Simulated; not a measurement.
Subject: the formation energy of BeCo (CsCl type, Pm-3m) from the elements. Reaction: Co (hcp) + Be (hcp) → BeCo (CsCl type). The sign is products less reactants. The value is per atom of the solid.

BeCo (CsCl type, Pm-3m), 2 atoms in the cell; this is a cell whose start was taken from, or built on, an entry of a structure database, and that this text hasn't matched to a measured one; spin state with PBE: net moment 0.3 μB a cell, k-point mesh 18×18×18 on the run's own vectors.
```xyz
2
Lattice="2.5935 0.0000 0.0000 0.0000 2.5935 0.0000 0.0000 0.0000 2.5935" Properties=species:S:1:pos:R:3 pbc="T T T"
Be     0.0000     0.0000     0.0000
Co     1.2967     1.2967     1.2967
```

Co (hcp, P6₃/mmc), 2 atoms in the cell; spin state with PBE: parallel moments, net moment 3.2 μB a cell, k-point mesh 30×30×16 on the run's own vectors. Conventional cell: a = b = 2.493 Å, c = 4.037 Å, α = β = 90.00°, γ = 120.00°.

Be (hcp, P6₃/mmc), 2 atoms in the cell, k-point mesh 30×30×16 on the run's own vectors. Conventional cell: a = 2.2644 Å, b = 2.2644 Å, c = 3.5629 Å, α = 90.00°, β = 90.00°, γ = 120.00°.

Computed with an electronic-structure code (plane waves, PAW), the program's default PAW set, cutoff 420 eV, 500 eV for r2SCAN. The structures are at rest with PBE; other levels are single points on them. Neutral cells; Fermi-Dirac smearing of at most 0.10 eV in the solids, energies taken to zero width. The lattices are those relaxed with PBE, so at other levels the solids can be strained, which adds to the spread. A dispersion term (D3(BJ), or D4 for r2SCAN) was computed beside these levels and is taken off wherever the name lacks it. The PAW files were made for PBE and serve at the other functionals too. Space groups of crystals are read within 0.01 Å. No zero-point or thermal terms. Spin states are those reached from the starting moments, not proven ground states. The state moves with the level: BeCo (CsCl type) has a net moment of 0.5 μB with r2SCAN and 0.3 μB with PBE; Co (hcp) has a net moment of 3.5 μB with r2SCAN and 3.2 μB with PBE. Small moments in a metal shrink under a smearing of 0.1 eV, so the spin state is less sure. Where moments are parallel, another order may lie lower.

Task: Estimate the value that r2SCAN returns for this input.

Result: -0.19 eV/atom, for Co (hcp) + Be (hcp) → BeCo (CsCl type).

Task: What do the other levels give, and how wide is the spread?

Result: 
```csv
Functional,value (eV/atom),less r2SCAN
PBE,-0.30,-0.11
```

The levels shown span 0.11 eV/atom, from PBE (-0.30) to r2SCAN (-0.19).

The program is a code for electronic structure.
